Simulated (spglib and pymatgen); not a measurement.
## Tm3(In2Co)2: one structure

```yaml
crystal:
  lattice:
    - [7.80596, 0.00000, 0.00000]
    - [-3.90298, 6.76016, 0.00000]
    - [0.00000, 0.00000, 3.56235]
  atoms:
    - { symbol: Tm, position: [0.96079, 0.58287, 0.50000] }
    - { symbol: Tm, position: [0.62208, 0.03921, 0.50000] }
    - { symbol: Tm, position: [0.41713, 0.37792, 0.50000] }
    - { symbol: In, position: [0.74280, 0.74455, 0.00000] }
    - { symbol: In, position: [0.00175, 0.25720, 0.00000] }
    - { symbol: In, position: [0.25545, 0.99825, 0.00000] }
    - { symbol: In, position: [0.33333, 0.66667, 0.00000] }
    - { symbol: Co, position: [0.00000, 0.00000, 0.50000] }
    - { symbol: Co, position: [0.66667, 0.33333, 0.00000] }
```

Give it as an XYZ file.


```xyz
9
Lattice="7.8060 0.0000 0.0000 -3.9030 6.7602 0.0000 0.0000 0.0000 3.5623" Properties=species:S:1:pos:R:3 pbc="T T T"
Tm     5.2250     3.9403     1.7812
Tm     4.7029     0.2651     1.7812
Tm     1.7811     2.5548     1.7812
In     2.8923     5.0333     0.0000
In    -0.9902     1.7387     0.0000
In    -1.9021     6.7483     0.0000
In     0.0000     4.5068     0.0000
Co     0.0000     0.0000     1.7812
Co     3.9030     2.2534     0.0000
```

Coordinates from mp-1206804 of the Materials Project (computed, not measured). By spglib and pymatgen, symprec 0.01 Å.
